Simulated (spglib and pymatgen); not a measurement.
```cif
data_Al20Fe36La24
_chemical_formula_sum 'La24 Al20 Fe36'
_space_group_name_H-M_alt 'I4/mcm'
_space_group_IT_number 140
_space_group_name_Hall '-I 4 2c'
_cell_length_a 8.20804
_cell_length_b 8.20804
_cell_length_c 23.96169
_cell_angle_alpha 90.000
_cell_angle_beta 90.000
_cell_angle_gamma 90.000
loop_
_atom_site_label
_atom_site_type_symbol
_atom_site_symmetry_multiplicity
_atom_site_Wyckoff_symbol
_atom_site_fract_x
_atom_site_fract_y
_atom_site_fract_z
_atom_site_occupancy
La1 La 16 l 0.33183 0.16817 0.18907 1
La2 La 8 f 0.00000 0.00000 0.10656 1
Al1 Al 16 l 0.11849 0.38151 0.09111 1
Al2 Al 4 a 0.00000 0.00000 0.25000 1
Fe1 Fe 16 k 0.06809 0.21044 0.00000 1
Fe2 Fe 16 l 0.32382 0.17618 0.05525 1
Fe3 Fe 4 d 0.00000 0.50000 0.00000 1
```

Problem. Compute the powder pattern for Cu Kα radiation (λ = 1.54184 Å).

Solution. Simulated powder pattern, Cu Kα, λ = 1.54184 Å (kinematic, ideal powder, no thermal factors, no anomalous dispersion; the 30 strongest lines at most, above 1 %, up to 2θ = 90°):

```json
[
 {"2θ (°)": "7.38", "d (Å)": "11.981", "I/Imax (%)": "75", "hkl": "(002)"},
 {"2θ (°)": "21.32", "d (Å)": "4.168", "I/Imax (%)": "29", "hkl": "(114)"},
 {"2θ (°)": "22.91", "d (Å)": "3.883", "I/Imax (%)": "17", "hkl": "(202)"},
 {"2θ (°)": "24.53", "d (Å)": "3.628", "I/Imax (%)": "38", "hkl": "(211)"},
 {"2θ (°)": "26.32", "d (Å)": "3.386", "I/Imax (%)": "23", "hkl": "(204)"},
 {"2θ (°)": "26.73", "d (Å)": "3.335", "I/Imax (%)": "100", "hkl": "(213)"},
 {"2θ (°)": "27.10", "d (Å)": "3.290", "I/Imax (%)": "20", "hkl": "(116)"},
 {"2θ (°)": "30.68", "d (Å)": "2.914", "I/Imax (%)": "81", "hkl": "(215)"},
 {"2θ (°)": "30.81", "d (Å)": "2.902", "I/Imax (%)": "32", "hkl": "(220)"},
 {"2θ (°)": "31.25", "d (Å)": "2.862", "I/Imax (%)": "25", "hkl": "(206)"},
 {"2θ (°)": "33.67", "d (Å)": "2.662", "I/Imax (%)": "33", "hkl": "(118)"},
 {"2θ (°)": "34.34", "d (Å)": "2.612", "I/Imax (%)": "17", "hkl": "(224)"},
 {"2θ (°)": "34.56", "d (Å)": "2.596", "I/Imax (%)": "81", "hkl": "(310)"},
 {"2θ (°)": "35.87", "d (Å)": "2.503", "I/Imax (%)": "44", "hkl": "(217)"},
 {"2θ (°)": "37.16", "d (Å)": "2.419", "I/Imax (%)": "76", "hkl": "(208)"},
 {"2θ (°)": "37.54", "d (Å)": "2.396", "I/Imax (%)": "30", "hkl": "(0 0 10)"},
 {"2θ (°)": "37.77", "d (Å)": "2.382", "I/Imax (%)": "42", "hkl": "(314)"},
 {"2θ (°)": "41.92", "d (Å)": "2.155", "I/Imax (%)": "40", "hkl": "(219)"},
 {"2θ (°)": "45.73", "d (Å)": "1.984", "I/Imax (%)": "54", "hkl": "(411)"},
 {"2θ (°)": "46.28", "d (Å)": "1.962", "I/Imax (%)": "18", "hkl": "(318)"},
 {"2θ (°)": "46.97", "d (Å)": "1.935", "I/Imax (%)": "18", "hkl": "(330)"},
 {"2θ (°)": "49.59", "d (Å)": "1.838", "I/Imax (%)": "41", "hkl": "(415)"},
 {"2θ (°)": "49.67", "d (Å)": "1.835", "I/Imax (%)": "27", "hkl": "(420)"},
 {"2θ (°)": "52.56", "d (Å)": "1.741", "I/Imax (%)": "18", "hkl": "(336)"},
 {"2θ (°)": "54.18", "d (Å)": "1.693", "I/Imax (%)": "24", "hkl": "(408)"},
 {"2θ (°)": "55.81", "d (Å)": "1.647", "I/Imax (%)": "30", "hkl": "(2 1 13)"},
 {"2θ (°)": "56.64", "d (Å)": "1.625", "I/Imax (%)": "38", "hkl": "(338)"},
 {"2θ (°)": "65.30", "d (Å)": "1.429", "I/Imax (%)": "23", "hkl": "(3 1 14)"},
 {"2θ (°)": "66.41", "d (Å)": "1.408", "I/Imax (%)": "17", "hkl": "(530)"},
 {"2θ (°)": "80.69", "d (Å)": "1.191", "I/Imax (%)": "20", "hkl": "(628)"}
]
```

The structure is the DFT-relaxed one (GGA, GGA+U or r2SCAN) of Materials Project entry mp-1211603. Analysis: spglib and pymatgen, 0.01 Å.
